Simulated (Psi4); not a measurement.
Computed with Psi4 1.11 with SAPT0/jun-cc-pVDZ, frozen core.

Psi4 input:

```
molecule {
0 1
N 0.00088515 -0.00219230 0.27906449
H -0.63307526 -0.69818110 -0.09650391
H -0.28918322 0.89815964 -0.08506053
H 0.92137333 -0.19778624 -0.09750005
--
0 1
C 1.83984600 1.30993051 2.15105220
Al 0.31333737 0.11791082 2.49120336
C -1.48751697 0.87033518 2.73129367
C 0.58751850 -1.82683236 2.58907974
H 1.94800264 2.05477437 2.96077315
H 1.68322798 1.89445056 1.22565623
H 2.80268759 0.78252698 2.05186457
H -1.52400910 1.96952984 2.65718307
H -2.18872143 0.46152971 1.98059698
H -1.90468204 0.58791429 3.71544688
H 1.30956943 -2.08325522 3.38611551
H 1.02880896 -2.21047904 1.65078251
H -0.33602390 -2.39736319 2.78045416
units angstrom
symmetry c1
no_reorient
no_com
}
set basis jun-cc-pvdz
set scf_type df
set freeze_core true
energy('sapt0')
```

Part of the output:

```
    SAPT Results
  --------------------------------------------------------------------------------------------------------
    Electrostatics                -69.40375026 [mEh]     -43.55151080 [kcal/mol]    -182.21952120 [kJ/mol]
      Elst10,r                    -69.40375026 [mEh]     -43.55151080 [kcal/mol]    -182.21952120 [kJ/mol]

    Exchange                       75.27003809 [mEh]      47.23266200 [kcal/mol]     197.62145779 [kJ/mol]
      Exch10                       75.27003809 [mEh]      47.23266200 [kcal/mol]     197.62145779 [kJ/mol]
      Exch10(S^2)                  72.39402722 [mEh]      45.42793793 [kcal/mol]     190.07049229 [kJ/mol]

    Induction                     -21.80085662 [mEh]     -13.68024407 [kcal/mol]     -57.23814117 [kJ/mol]
      Ind20,r                     -87.33109666 [mEh]     -54.80109051 [kcal/mol]    -229.28776270 [kJ/mol]
      Exch-Ind20,r                 63.79669136 [mEh]      40.03302822 [kcal/mol]     167.49819009 [kJ/mol]
      delta HF,r (2)                1.73354868 [mEh]       1.08781822 [kcal/mol]       4.55143144 [kJ/mol]

    Dispersion                    -12.73271994 [mEh]      -7.98990239 [kcal/mol]     -33.42975159 [kJ/mol]
      Disp20                      -17.04144978 [mEh]     -10.69367119 [kcal/mol]     -44.74232024 [kJ/mol]
      Exch-Disp20                   4.30872984 [mEh]       2.70376880 [kcal/mol]      11.31256865 [kJ/mol]
      Disp20 (SS)                  -8.52072489 [mEh]      -5.34683559 [kcal/mol]     -22.37116012 [kJ/mol]
      Disp20 (OS)                  -8.52072489 [mEh]      -5.34683559 [kcal/mol]     -22.37116012 [kJ/mol]
      Exch-Disp20 (SS)              2.45389268 [mEh]       1.53984090 [kcal/mol]       6.44269433 [kJ/mol]
      Exch-Disp20 (OS)              1.85483717 [mEh]       1.16392790 [kcal/mol]       4.86987432 [kJ/mol]

  Total HF                        -15.93456878 [mEh]      -9.99909287 [kcal/mol]     -41.83620458 [kJ/mol]
  Total SAPT0                     -28.66728872 [mEh]     -17.98899526 [kcal/mol]     -75.26595617 [kJ/mol]
```
